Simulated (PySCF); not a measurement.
Gas-phase reaction: 2 InI₃ + F₂ → 2 InF + 3 I₂

Computed with PySCF (xtb for GFN2) and rigid-rotor harmonic-oscillator thermochemistry at 1 bar. † marks an energy on the PBE0/def2-TZVP geometry and frequencies; other levels use their own. MP2 freezes the core. All species are closed-shell singlets. I, In: scalar-relativistic def2 core potential, no spin-orbit coupling. MP2 isn't extrapolated to the basis-set limit.

```csv
level,"ΔH°(298 K), kJ"
BLYP/def2-TZVP†,-131
GFN2-xTB,?
MP2/def2-SVP†,122
MP2/def2-TZVPP†,?
PBE/def2-SVP,?
PBE0/def2-QZVP†,-16
PBE0/def2-TZVP,?
r2SCAN/def2-TZVP†,17
ωB97X-V/def2-TZVP†,16
```

Fill in the missing entries.


- GFN2-xTB, ΔH°(298 K), kJ: -178
- MP2/def2-TZVPP†, ΔH°(298 K), kJ: 39
- PBE/def2-SVP, ΔH°(298 K), kJ: 13
- PBE0/def2-TZVP, ΔH°(298 K), kJ: 1
